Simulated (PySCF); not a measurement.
Gas-phase reaction: 2 CHF + 4 C₃H₅ (allyl) → 2 CH₂F + 3 C₄H₆ (butadiene)

Computed with PySCF and rigid-rotor harmonic-oscillator thermochemistry at 1 bar. S°(298 K) at PBE0/def2-TZVP differs from the NASA 1993 table for C₃H₅ (allyl) (-17 J/mol/K); whether the harmonic model or the table's entry is off was not settled. † marks an energy on the PBE0/def2-TZVP geometry and frequencies; other levels use their own. 6-31G* has spherical d functions here. Open shells (unrestricted): C₃H₅ (allyl) (multiplicity 2), CH₂F (multiplicity 2); the rest are closed-shell singlets. B3LYP is the form with VWN-RPA correlation. CHF, CH₂F: computed as isolated molecules; such fragments, hydroxides, amides, oligomers or adducts are transient or little studied in the gas. The harmonic model lacks anharmonicity and excited electronic states, which grow with temperature; levels with a mode under 35 cm⁻¹ are left out. Internal rotation in C₄H₆ (butadiene) is treated as a harmonic vibration of one conformer, which makes the entropy rough. Warning, spin contamination: C₃H₅ (allyl) (HF/def2-TZVP†).

ΔH° and ΔS° at 298 K: B3LYP/6-31G* -657 kJ, -178 J/K; BLYP/def2-TZVP† -650 kJ, -175 J/K; HF/def2-TZVP† -459 kJ, -175 J/K; PBE0/def2-QZVP† -688 kJ, -175 J/K.

Problem. With the heat capacities included, give log10 K (1 bar) at 600, 800, 1000, 1400, 2000 K from B3LYP/6-31G*, BLYP/def2-TZVP†, HF/def2-TZVP†, PBE0/def2-QZVP†.

Solution. 
```
T (K)  B3LYP/6-31G*  BLYP/def2-TZVP†  HF/def2-TZVP†  PBE0/def2-QZVP†
-----  ------------  ---------------  -------------  ---------------
600            47.8             47.3           30.7             50.6
800            33.4             33.1           20.6             35.6
1000           24.8             24.6           14.6             26.6
1400           15.0             14.9            7.7             16.3
2000            7.6              7.6            2.6              8.6
```
